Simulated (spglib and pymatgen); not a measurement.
```cif
data_Mg4Sr2
_chemical_formula_sum 'Sr2 Mg4'
_space_group_name_H-M_alt 'P 1'
_space_group_IT_number 1
_cell_length_a 6.42725
_cell_length_b 6.42725
_cell_length_c 6.42725
_cell_angle_alpha 60.000
_cell_angle_beta 60.000
_cell_angle_gamma 60.000
loop_
_space_group_symop_operation_xyz
  'x, y, z'
loop_
_atom_site_label
_atom_site_type_symbol
_atom_site_fract_x
_atom_site_fract_y
_atom_site_fract_z
_atom_site_occupancy
Sr1 Sr 0.00000 0.00000 0.00000 1
Sr2 Sr 0.25000 0.25000 0.25000 1
Mg1 Mg 0.62500 0.62500 0.12500 1
Mg2 Mg 0.62500 0.12500 0.62500 1
Mg3 Mg 0.62500 0.62500 0.62500 1
Mg4 Mg 0.12500 0.62500 0.62500 1
```

**Question.** What is the symmetry of this crystal? Give space group, standard cell and sites.

**Answer.** Cubic, point group m-3m, Pearson symbol cF24, cubic Laves (MgCu2 type) structure; the primitive cell holds 6 atoms. Sites, in one of the equivalent choices of origin:

Space group Fd-3m, origin choice 1 (No. 227); a = 9.0895 Å, b = 9.0895 Å, c = 9.0895 Å, α = 90.00°, β = 90.00°, γ = 90.00°

| atom | site | symmetry | x | y | z |
|---|---|---|---|---|---|
| Sr | 8b | -43m | 0.5000 | 0.5000 | 0.5000 |
| Mg | 16c | .-3m | 0.1250 | 0.1250 | 0.1250 |

Coordinates from mp-1187198 of the Materials Project (computed, not measured). Worked out with spglib and pymatgen to 0.01 Å.
